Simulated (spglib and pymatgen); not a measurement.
Simulated powder pattern, Cu Kα1, λ = 1.54056 Å (kinematic, ideal powder, no thermal factors, no anomalous dispersion; the 14 strongest lines at most, above 1 %, up to 2θ = 90°):

```
2θ (°)  I/Imax (%)
------  ----------
24.93           36
29.73           19
34.26           58
34.99          100
36.09          100
45.09           30
46.56           13
51.15           25
55.72           15
63.48           20
63.72           11
66.13           21
72.97           24
81.87           12
```

**Question.** Which structure gives this pattern?
(A) Zr5SiPb3, P6₃/mcm (No. 193), a = b = 8.7825 Å, c = 5.9403 Å, α = β = 90.00°, γ = 120.00°
(B) YbCdPb, P-62m (No. 189), a = b = 7.8026 Å, c = 4.7931 Å, α = β = 90.00°, γ = 120.00°
(C) Zr5CdPb3, P6₃/mcm (No. 193), a = b = 8.8750 Å, c = 6.0058 Å, α = β = 90.00°, γ = 120.00°
(D) Zr5AlPb3, P6₃/mcm (No. 193), a = b = 8.8223 Å, c = 5.9561 Å, α = β = 90.00°, γ = 120.00°

**Answer.** C, Zr5CdPb3, P6₃/mcm (No. 193), a = b = 8.8750 Å, c = 6.0058 Å, α = β = 90.00°, γ = 120.00°

Other candidates: Zr5SiPb3, DFT-relaxed, Materials Project mp-1188445; YbCdPb, DFT-relaxed, Materials Project mp-1080127; Zr5AlPb3, DFT-relaxed, Materials Project mp-1106219.

Structure: Materials Project mp-1189916, relaxed with DFT. Worked out with spglib and pymatgen to 0.01 Å.
